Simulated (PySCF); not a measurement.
Exercise with solution: chemical shift, span and skew from a shielding tensor

C4H7FO, SMILES C(O)C1(F)CC1. Atoms are numbered in the order given.

```xyz
13

O      1.8790     0.7935    -0.4735
C      1.0248    -0.3130    -0.6667
C     -0.3139    -0.1043    -0.0109
F     -0.9348     1.0031    -0.5735
C     -1.2101    -1.2163     0.4204
C     -0.5541    -0.3074     1.4467
H      1.3841     1.5731    -0.7721
H      0.8604    -0.5244    -1.7430
H      1.5189    -1.1909    -0.2249
H     -2.2783    -1.0736     0.2396
H     -0.8562    -2.2459     0.3147
H      0.2665    -0.6944     2.0566
H     -1.1948     0.4262     1.9417
```
Charge 0, spin multiplicity 1.

Geometry: TPSSh-D3(BJ)/def2-SVP. One conformer was computed; it need not be the lowest.

GIAO shieldings from PBE0/pcSseg-1 in PySCF, non-relativistic, no solvent. The symmetric part of the tensor of C5 has the principal values 146.8, 170.4, 204.6 ppm. The same nucleus in TMS has σ = 186.3 ppm at this level (PySCF, at its B3LYP-D3(BJ)/def2-TZVP geometry).

### Question
Work out the isotropic shielding, the ¹³C shift against TMS, the span and the skew.

### Answer

σ(iso) = (σ11 + σ22 + σ33)/3 = 173.9 ppm. δ = σ(ref) − σ(iso) = 186.3 − (173.9) = 12.4 ppm.
Span Ω = σ33 − σ11 = 57.8 ppm. Skew κ = 3(σ(iso) − σ22)/Ω = 0.18. Tumbling in solution averages the tensor to δ; in a static solid the shielding alone would spread this spin-1/2 line over Ω.
